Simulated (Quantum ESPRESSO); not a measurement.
## Quadrupole interaction in Cs2TlGaF6

```xyz
10
Lattice="0.0000 4.6658 4.6658 4.6658 0.0000 4.6658 4.6658 4.6658 0.0000" Properties=species:S:1:pos:R:3 pbc="T T T"
Cs     2.3329     2.3329     2.3329
Cs     6.9986     6.9986     6.9986
Tl     0.0000     0.0000     0.0000
Ga     4.6658     4.6658     4.6658
F      6.6062     4.6658     4.6658
F      2.7253     4.6658     4.6658
F      4.6658     6.6062     4.6658
F      4.6658     2.7253     4.6658
F      4.6658     4.6658     6.6062
F      4.6658     4.6658     2.7253
```
The cell comes from the Materials Project (a computed structure). It is Cs2TlGaF6 in Fm-3m; whether this form has been observed was not checked. Stability against distortions was not tested.

Computed: field gradients by the PAW reconstruction of the field gradient on a scalar-relativistic PBE ground state (a modified build of Quantum ESPRESSO, JTH datasets), 22.5 Ha, k-mesh 4×4×4 through Γ.

| site | site symmetry | Vzz (a.u.) | η_Q | ∣C_Q∣ (MHz) |
|---|---|---|---|---|
| Cs (atoms 1, 2) | -43m | 0 | – | 0 (¹³³Cs) |
| Tl (atom 3) | m-3m | 0 | – | – |
| Ga (atom 4) | m-3m | 0 | – | 0 (⁶⁹Ga) |
| F (atoms 5, 6, 7, 8, 9, 10) | 4mm | 1.011 | 0.00 | – |

Quadrupole moments taken as inputs (sizes, barn, from the tables of PySCF and pymatgen): ¹³³Cs 0.00343, ⁶⁹Ga 0.171.

Principal values are ordered |Vxx| ≤ |Vyy| ≤ |Vzz|, η = (Vxx − Vyy)/Vzz, and C_Q = eQVzz/h is given by its size. Cores are frozen. Against all-electron runs on small test molecules, this scheme's |Vzz| missed by −6 to +4 % (−29 % in KF) on F.
